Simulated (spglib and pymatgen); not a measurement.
Space group Amm2 (No. 38); a = 4.002 Å, b = 3.983 Å, c = 21.150 Å, α = β = γ = 90.00°

```csv
atom,site,symmetry,x,y,z
Lu,2b,mm2,0.5000,0.5000,0.2767
Lu,2b,mm2,0.5000,0.5000,0.6139
Ni,2a,mm2,0.0000,0.0000,0.5568
Ge,2b,mm2,0.5000,0.5000,0.9982
Ge,2b,mm2,0.5000,0.5000,0.8801
Ge,2a,mm2,0.0000,0.0000,0.9981
Ge,2a,mm2,0.0000,0.0000,0.8792
Ge,2a,mm2,0.0000,0.0000,0.6642
Ge,2a,mm2,0.0000,0.0000,0.2400
```

Task: How many optical modes are there at Γ, of which symmetry, and which show in IR and Raman spectra?

Result: Point group mm2, 9 atoms in the primitive cell, 27 modes. Γ = 9A1 + 9B1 + 9B2. Acoustic: A1 + B1 + B2. IR active: 8A1 + 8B1 + 8B2. Raman active: 8A1 + 8B1 + 8B2. Silent: none. (Labels as in phonopy's character tables, standard setting.)

The structure is the DFT-relaxed one (GGA, GGA+U or r2SCAN) of Materials Project entry mp-1206450. Worked out with spglib and pymatgen to 0.01 Å.
